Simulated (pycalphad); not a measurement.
## Effect of Cu content in Al-Li-Cu

Computed with pycalphad from the COST 507 light-alloy database (1999), at 1 atm. These are 1990s assessments: newer ones move some temperatures and phases. Phase fractions are per mole of atoms.

### Question
One of these alloys has its liquidus at 914 K, its solidus at 807 K, and holds FCC_A1 0.90, ALCULI_TB 0.09, ALCULI_T1 under 0.01 at 620 K. Which?
A. Al-2.38Li-13.29Cu (at.%)
B. Al-2.38Li-1.11Cu (at.%)
C. Al-2.38Li-17.72Cu (at.%)
D. Al-2.38Li-3.32Cu (at.%)
E. Al-2.38Li-4.43Cu (at.%)

### Answer
D, Al-2.38Li-3.32Cu (at.%). The others: Al-2.38Li-1.11Cu (at.%), liquidus 927, solidus 857; Al-2.38Li-4.43Cu (at.%), liquidus 907, solidus 808; Al-2.38Li-13.29Cu (at.%), liquidus 847, solidus 806; Al-2.38Li-17.72Cu (at.%), liquidus 815, solidus 806

Database names, with the compositions (at.%) that they take in these runs: ALCULI_TB: Al 60 Cu 32 Li 8; ALCULI_T1: Al 50 Li 25 Cu 25. FCC_A1 is fcc.
